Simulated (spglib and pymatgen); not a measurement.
Film: Nd3Se4, I-43d (No. 220), a = b = c = 8.9395 Å, α = β = γ = 90.00°.

Substrate: Pt, Fm-3m (No. 225), a = b = c = 3.9432 Å, α = β = γ = 90.00°; face (111).

Q: Find a small coincidence cell for low-index faces of Nd3Se4 on Pt (111), and its misfit.

A: This is not unique; one that fits is lattice matching after Zur and McGill, cells up to 250 Å², about 3 % in length and 1 % in angle, strain as put on the film; geometry alone, chemistry at the interface ignored.

```csv
film face,film meshes,substrate meshes,area (Å²),side 1 (Å),side 2 (Å),angle (°),strain 1 (%),strain 2 (%)
(001),3,35,235.6,12.78,19.52,70.9,+1.1,-2.4
(110),none,–,–,–,–,–,–,–
(111),1,21,141.4,12.78,12.78,60.0,+1.1,+1.1
(211),none,–,–,–,–,–,–,–
```

Pt: Structure: Materials Project mp-126, relaxed with DFT.

The structure is the DFT-relaxed one (GGA, GGA+U or r2SCAN) of Materials Project entry mp-568098. (spglib and pymatgen; tolerance 0.01 Å.)
